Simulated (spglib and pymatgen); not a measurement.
Space group P2₁/c (No. 14); a = 4.9024 Å, b = 7.7031 Å, c = 9.7169 Å, α = 90.00°, β = 90.22°, γ = 90.00°

| atom | site | symmetry | x | y | z |
|---|---|---|---|---|---|
| Ca | 4e | 1 | 0.0093 | 0.3970 | 0.1629 |
| Si | 4e | 1 | 0.5325 | 0.2355 | 0.4157 |
| B | 4e | 1 | 0.4325 | 0.0908 | 0.1596 |
| H | 4e | 1 | 0.8068 | 0.0429 | 0.0764 |
| O | 4e | 1 | 0.7393 | 0.0877 | 0.1643 |
| O | 4e | 1 | 0.2383 | 0.6008 | 0.0372 |
| O | 4e | 1 | 0.3312 | 0.2000 | 0.0434 |
| O | 4e | 1 | 0.3154 | 0.9143 | 0.1457 |
| O | 4e | 1 | 0.3269 | 0.1657 | 0.2897 |

### Question
How many optical modes are there at Γ, of which symmetry, and which show in IR and Raman spectra?

### Answer
Point group 2/m, 36 atoms in the primitive cell, 108 modes. Γ = 27Ag + 27Bg + 27Au + 27Bu. Acoustic: Au + 2Bu. IR active: 26Au + 25Bu. Raman active: 27Ag + 27Bg. Silent: none. (Labels as in phonopy's character tables, standard setting.)

Structure: Materials Project mp-554371, relaxed with DFT. By spglib and pymatgen, symprec 0.01 Å.
